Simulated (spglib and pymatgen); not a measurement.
Space group I4/mmm (No. 139); a = b = 4.1545 Å, c = 13.2052 Å, α = β = γ = 90.00°

```
atom  site  symmetry       x       y       z
----  ----  --------  ------  ------  ------
K       4e       4mm  0.0000  0.0000  0.3546
Mn      2a     4/mmm  0.0000  0.0000  0.0000
F       4e       4mm  0.0000  0.0000  0.1598
F       4c      mmm.  0.0000  0.5000  0.0000
```

All Mn atoms are moved by 0.15 Å along [111], the rest is kept.

Question: Which space group has the crystal after this change?

Answer: Monoclinic, point group m (order 2, from 16), Pearson symbol mS14. Geometry alone; nothing is said of energy. Sites in one of the equivalent settings:

Space group Cm (No. 8); a = 5.8754 Å, b = 5.8754 Å, c = 7.2267 Å, α = 90.00°, β = 113.99°, γ = 90.00°

```json
[
 {"atom": "K", "site": "2a", "symmetry": "m", "x": "0.3546", "y": "0.0000", "z": "0.7092"},
 {"atom": "K", "site": "2a", "symmetry": "m", "x": "0.1454", "y": "0.5000", "z": "0.2908"},
 {"atom": "Mn", "site": "2a", "symmetry": "m", "x": "0.0000", "y": "0.0000", "z": "0.0208"},
 {"atom": "F", "site": "2a", "symmetry": "m", "x": "0.1598", "y": "0.0000", "z": "0.3195"},
 {"atom": "F", "site": "2a", "symmetry": "m", "x": "0.3402", "y": "0.5000", "z": "0.6805"},
 {"atom": "F", "site": "4b", "symmetry": "1", "x": "0.2500", "y": "0.2500", "z": "0.0000"}
]
```

The structure is the DFT-relaxed one (GGA, GGA+U or r2SCAN) of Materials Project entry mp-557610. By spglib and pymatgen, symprec 0.01 Å.
